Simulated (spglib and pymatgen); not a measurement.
Space group P-3m1 (No. 164); a = b = 4.3439 Å, c = 7.1030 Å, α = β = 90.00°, γ = 120.00°

```csv
atom,site,symmetry,x,y,z
Be,1b,-3m.,0.0000,0.0000,0.5000
Be,1a,-3m.,0.0000,0.0000,0.0000
Be,6i,.m.,0.3400,0.1700,0.2580
Cr,2d,3m.,0.3333,0.6667,0.4402
Mo,2d,3m.,0.3333,0.6667,0.0658
```

Which reflections appear in the electron diffraction pattern down [001]?

one of each Friedel pair, out to 0.70 1/Å (kinematic intensities, thin crystal, no double diffraction; above 0.5 % of the strongest):

```csv
hkl,g (1/Å),d (Å),I (%)
100,0.266,3.762,17
1 -1 0,0.266,3.762,17
010,0.266,3.762,17
2 -1 0,0.460,2.172,100
110,0.460,2.172,100
1 -2 0,0.460,2.172,100
200,0.532,1.881,24
2 -2 0,0.532,1.881,24
020,0.532,1.881,24
3 -1 0,0.703,1.422,5.2
3 -2 0,0.703,1.422,5.2
210,0.703,1.422,5.2
2 -3 0,0.703,1.422,5.2
120,0.703,1.422,5.2
1 -3 0,0.703,1.422,5.2
```

Structure: Materials Project mp-1227375, relaxed with DFT. Analysis: spglib and pymatgen, 0.01 Å.
